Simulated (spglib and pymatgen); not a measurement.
```yaml
crystal:
  lattice:
    - [6.99590, 0.00000, 0.00000]
    - [-3.49795, 6.05863, 0.00000]
    - [0.00000, 0.00000, 12.60500]
  atoms:
    - { symbol: Nb, position: [0.00000, 0.00000, 0.25000] }
    - { symbol: Nb, position: [0.00000, 0.00000, 0.75000] }
    - { symbol: Nb, position: [0.51000, 0.02000, 0.25000] }
    - { symbol: Nb, position: [0.49000, 0.98000, 0.75000] }
    - { symbol: Nb, position: [0.98000, 0.49000, 0.25000] }
    - { symbol: Nb, position: [0.02000, 0.51000, 0.75000] }
    - { symbol: Nb, position: [0.51000, 0.49000, 0.25000] }
    - { symbol: Nb, position: [0.49000, 0.51000, 0.75000] }
    - { symbol: Co, position: [0.00000, 0.00000, 0.50000] }
    - { symbol: Co, position: [0.00000, 0.00000, 0.00000] }
    - { symbol: Se, position: [0.33333, 0.66667, 0.88790] }
    - { symbol: Se, position: [0.66667, 0.33333, 0.11210] }
    - { symbol: Se, position: [0.66667, 0.33333, 0.38790] }
    - { symbol: Se, position: [0.33333, 0.66667, 0.61210] }
    - { symbol: Se, position: [0.16780, 0.83220, 0.38000] }
    - { symbol: Se, position: [0.83220, 0.16780, 0.62000] }
    - { symbol: Se, position: [0.16780, 0.33560, 0.38000] }
    - { symbol: Se, position: [0.83220, 0.66440, 0.62000] }
    - { symbol: Se, position: [0.66440, 0.83220, 0.38000] }
    - { symbol: Se, position: [0.33560, 0.16780, 0.62000] }
    - { symbol: Se, position: [0.83220, 0.16780, 0.88000] }
    - { symbol: Se, position: [0.16780, 0.83220, 0.12000] }
    - { symbol: Se, position: [0.83220, 0.66440, 0.88000] }
    - { symbol: Se, position: [0.16780, 0.33560, 0.12000] }
    - { symbol: Se, position: [0.33560, 0.16780, 0.88000] }
    - { symbol: Se, position: [0.66440, 0.83220, 0.12000] }
```

**Question.** Write the same structure as an XYZ file.

**Answer.** 
```xyz
26
Lattice="6.9959 0.0000 0.0000 -3.4979 6.0586 0.0000 0.0000 0.0000 12.6050" Properties=species:S:1:pos:R:3 pbc="T T T"
Nb     0.0000     0.0000     3.1513
Nb     0.0000     0.0000     9.4537
Nb     3.4979     0.1212     3.1513
Nb     0.0000     5.9375     9.4537
Nb     5.1420     2.9687     3.1513
Nb    -1.6440     3.0899     9.4537
Nb     1.8539     2.9687     3.1513
Nb     1.6440     3.0899     9.4537
Co     0.0000     0.0000     6.3025
Co     0.0000     0.0000     0.0000
Se     0.0000     4.0391    11.1920
Se     3.4979     2.0195     1.4130
Se     3.4979     2.0195     4.8895
Se     0.0000     4.0391     7.7155
Se    -1.7371     5.0420     4.7899
Se     5.2350     1.0166     7.8151
Se     0.0000     2.0333     4.7899
Se     3.4979     4.0254     7.8151
Se     1.7371     5.0420     4.7899
Se     1.7609     1.0166     7.8151
Se     5.2350     1.0166    11.0924
Se    -1.7371     5.0420     1.5126
Se     3.4979     4.0254    11.0924
Se     0.0000     2.0333     1.5126
Se     1.7609     1.0166    11.0924
Se     1.7371     5.0420     1.5126
```

The structure is the DFT-relaxed one (GGA, GGA+U or r2SCAN) of Materials Project entry mp-1193368. Worked out with spglib and pymatgen to 0.01 Å.
